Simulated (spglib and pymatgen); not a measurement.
Total pair distribution g(r) of the ideal crystal, all pairs weighted alike, broadened by a Gaussian of σ = 0.08 Å:

```
r (Å) | g(r)
      2.0 |  0.00
      2.1 |  0.01
      2.2 | ### 0.29
      2.3 | ################### 1.69
      2.4 | ############################# 2.60
      2.5 | ############################## 2.72
      2.6 | ############################## 2.68
      2.7 | ########################### 2.43
      2.8 | ############################## 2.71
      2.9 | ############# 1.15
      3.0 | ## 0.18
      3.1 |  0.03
      3.2 | #### 0.32
      3.3 | ############## 1.25
      3.4 | ############# 1.20
      3.5 | ### 0.31
      3.6 | ## 0.17
      3.7 | ### 0.30
      3.8 | ### 0.31
      3.9 | ##### 0.48
      4.0 | ################## 1.62
      4.1 | ########################## 2.37
      4.2 | ############## 1.29
      4.3 | ##### 0.49
      4.4 | ####### 0.66
      4.5 | ######## 0.68
      4.6 | ########## 0.91
      4.7 | ################ 1.48
      4.8 | ############## 1.24
      4.9 | ####### 0.63
      5.0 | ######### 0.79
      5.1 | ############ 1.13
      5.2 | ################### 1.71
      5.3 | #################### 1.77
      5.4 | ################# 1.50
      5.5 | ################ 1.42
      5.6 | ########## 0.94
      5.7 | ### 0.28
      5.8 | #### 0.36
      5.9 | ######## 0.72
      6.0 | ######## 0.71
```

Q: Which structure gives this pair distribution?
A) Ba(MnAs)2, I4/mmm (No. 139), a = b = 4.2637 Å, c = 13.3810 Å, α = β = γ = 90.00°
B) Mn(AsO3)2, P-31m (No. 162), a = b = 4.8130 Å, c = 4.6815 Å, α = β = 90.00°, γ = 120.00°
C) MnAsPd, P-62m (No. 189), a = b = 6.6742 Å, c = 3.7515 Å, α = β = 90.00°, γ = 120.00°
D) MnFeAs, P-62m (No. 189), a = b = 6.3878 Å, c = 3.3294 Å, α = β = 90.00°, γ = 120.00°

A: D, MnFeAs, P-62m (No. 189), a = b = 6.3878 Å, c = 3.3294 Å, α = β = 90.00°, γ = 120.00°

Other candidates: Mn(AsO3)2, DFT-relaxed, Materials Project mp-19409; MnAsPd, DFT-relaxed, Materials Project mp-1079035; Ba(MnAs)2, DFT-relaxed, Materials Project mp-15608.

Coordinates from mp-4238 of the Materials Project (computed, not measured). (spglib and pymatgen; tolerance 0.01 Å.)
